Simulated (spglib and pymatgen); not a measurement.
An unreduced description of a crystal follows.

```yaml
crystal:
  lattice:
    - [-6.54966, 6.54966, 0.00000]
    - [-6.54966, 0.00000, 0.00000]
    - [-9.82449, 3.27483, 1.98183]
  atoms:
    - { symbol: Au, position: [0.91011, 0.31355, 0.80931] }
    - { symbol: Au, position: [0.09810, 0.52329, 0.80931] }
    - { symbol: Au, position: [0.30784, 0.72783, 0.80931] }
    - { symbol: Au, position: [0.49583, 0.93757, 0.80931] }
    - { symbol: Ti, position: [0.70297, 0.12556, 0.80931] }
```

Q: Reduce this cell to its standard setting and name the space group.

A: Tetragonal, point group 4/m, Pearson symbol tI10; the primitive cell holds 5 atoms. Sites, in one of the equivalent choices of origin:

Space group I4/m (No. 87); a = b = 6.5497 Å, c = 3.9637 Å, α = β = γ = 90.00°

```json
[
 {"atom": "Ti", "site": "2a", "symmetry": "4/m..", "x": "0.0000", "y": "0.0000", "z": "0.0000"},
 {"atom": "Au", "site": "8h", "symmetry": "m..", "x": "0.3951", "y": "0.2071", "z": "0.0000"}
]
```

Structure: Materials Project mp-12635, relaxed with DFT. Analysis: spglib and pymatgen, 0.01 Å.
